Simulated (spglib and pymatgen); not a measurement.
Simulated powder pattern, Cu Kα, λ = 1.54184 Å (kinematic, ideal powder, no thermal factors, no anomalous dispersion; the 14 strongest lines at most, above 1 %, up to 2θ = 90°):

```csv
2θ (°),I/Imax (%)
21.83,2.1
31.06,1.9
38.28,100
44.50,48
50.09,1.1
64.75,30
77.79,36
81.96,10
```

Problem. Pick the candidate that matches the pattern.
A) SiRh2, Pnma (No. 62), a = 5.4574 Å, b = 3.9259 Å, c = 7.3761 Å, α = β = γ = 90.00°
B) PmRh3, Pm-3m (No. 221), a = b = c = 4.0721 Å, α = β = γ = 90.00°
C) SiRh, P2₁3 (No. 198), a = b = c = 4.6861 Å, α = β = γ = 90.00°
D) PmSe, Fm-3m (No. 225), a = b = c = 5.9211 Å, α = β = γ = 90.00°

Solution. B, PmRh3, Pm-3m (No. 221), a = b = c = 4.0721 Å, α = β = γ = 90.00°

Other candidates: SiRh2, DFT-relaxed, Materials Project mp-20418; PmSe, DFT-relaxed, Materials Project mp-1232234; SiRh, DFT-relaxed, Materials Project mp-1483.

The structure is the DFT-relaxed one (GGA, GGA+U or r2SCAN) of Materials Project entry mp-862959. By spglib and pymatgen, symprec 0.01 Å.
